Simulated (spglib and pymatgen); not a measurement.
TmGeAu in P6₃mc

```cif
data_Au2Ge2Tm2
_chemical_formula_sum 'Tm2 Ge2 Au2'
_space_group_name_H-M_alt 'P63mc'
_space_group_IT_number 186
_space_group_name_Hall 'P 6c -2c'
_cell_length_a 4.39942
_cell_length_b 4.39942
_cell_length_c 7.19891
_cell_angle_alpha 90.000
_cell_angle_beta 90.000
_cell_angle_gamma 120.000
loop_
_atom_site_label
_atom_site_type_symbol
_atom_site_symmetry_multiplicity
_atom_site_Wyckoff_symbol
_atom_site_fract_x
_atom_site_fract_y
_atom_site_fract_z
_atom_site_occupancy
Tm1 Tm 2 a 0.00000 0.00000 0.49950 1
Ge1 Ge 2 b 0.66667 0.33333 0.29362 1
Au1 Au 2 b 0.33333 0.66667 0.20488 1
```

Problem. Decompose the zone-centre vibrations into irreducible representations and say which are IR or Raman active.

Solution. Point group 6mm, 6 atoms in the primitive cell, 18 modes. Γ = 3A1 + 3B1 + 3E1 + 3E2. Acoustic: A1 + E1. IR active: 2A1 + 2E1. Raman active: 2A1 + 2E1 + 3E2. Silent: 3B1. (Labels as in phonopy's character tables, standard setting.)

The structure is the DFT-relaxed one (GGA, GGA+U or r2SCAN) of Materials Project entry mp-1072888. Worked out with spglib and pymatgen to 0.01 Å.
